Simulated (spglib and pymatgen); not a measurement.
```cif
data_Cl24Cs8Cu2Sb4
_chemical_formula_sum 'Cs8 Cu2 Sb4 Cl24'
_space_group_name_H-M_alt 'C2/m'
_space_group_IT_number 12
_space_group_name_Hall '-C 2y'
_cell_length_a 13.57882
_cell_length_b 7.42430
_cell_length_c 13.55906
_cell_angle_alpha 90.000
_cell_angle_beta 113.747
_cell_angle_gamma 90.000
loop_
_atom_site_label
_atom_site_type_symbol
_atom_site_symmetry_multiplicity
_atom_site_Wyckoff_symbol
_atom_site_fract_x
_atom_site_fract_y
_atom_site_fract_z
_atom_site_occupancy
Cs1 Cs 4 i 0.37600 0.00000 0.12740 1
Cs2 Cs 4 i 0.12600 0.00000 0.37740 1
Cu1 Cu 2 d 0.00000 0.50000 0.50000 1
Sb1 Sb 4 i 0.24590 0.00000 0.74910 1
Cl1 Cl 8 j 0.11080 0.27690 0.61100 1
Cl2 Cl 4 i 0.13380 0.50000 0.36430 1
Cl3 Cl 8 j 0.13590 0.26280 0.13320 1
Cl4 Cl 4 i 0.13360 0.00000 0.86610 1
```

Question: Which lines does a powder of this crystal give with Cu Kα radiation (λ = 1.54184 Å)?

Answer: Simulated powder pattern, Cu Kα, λ = 1.54184 Å (kinematic, ideal powder, no thermal factors, no anomalous dispersion; the 30 strongest lines at most, above 1 %, up to 2θ = 90°):

```csv
2θ (°),d (Å),I/Imax (%),hkl
7.12,12.411,10.0,(001)
14.25,6.215,27,(-1 1 1)+(200)
14.27,6.206,9.0,(002)
23.06,3.857,85,(-3 1 1)
23.09,3.852,85,(-1 1 3)
23.97,3.712,39,(020)
24.00,3.708,39,(202)
28.01,3.186,8.8,(022)+(311)
28.73,3.108,63,(-2 2 2)+(400)
28.77,3.103,21,(004)
31.49,2.841,64,(-4 0 4)
34.18,2.623,100,(222)
39.95,2.257,10,(-6 0 2)
39.96,2.256,20,(-4 2 4)
40.01,2.253,9.9,(-2 0 6)
41.62,2.170,17,(-3 3 1)
41.64,2.169,35,(-1 3 3)+(511)
41.69,2.167,17,(115)
47.13,1.928,37,(-6 2 2)
47.18,1.926,37,(-2 2 6)
49.08,1.856,16,(040)
49.15,1.854,16,(404)
51.27,1.782,11,(-7 1 5)
51.31,1.781,11,(-5 1 7)
54.91,1.672,9.1,(531)
54.95,1.671,9.0,(135)
55.35,1.660,8.8,(242)
55.40,1.659,8.9,(424)
59.49,1.554,18,(-4 4 4)
71.99,1.312,9.4,(444)
```

Coordinates from mp-2646918 of the Materials Project (computed, not measured). Worked out with spglib and pymatgen to 0.01 Å.
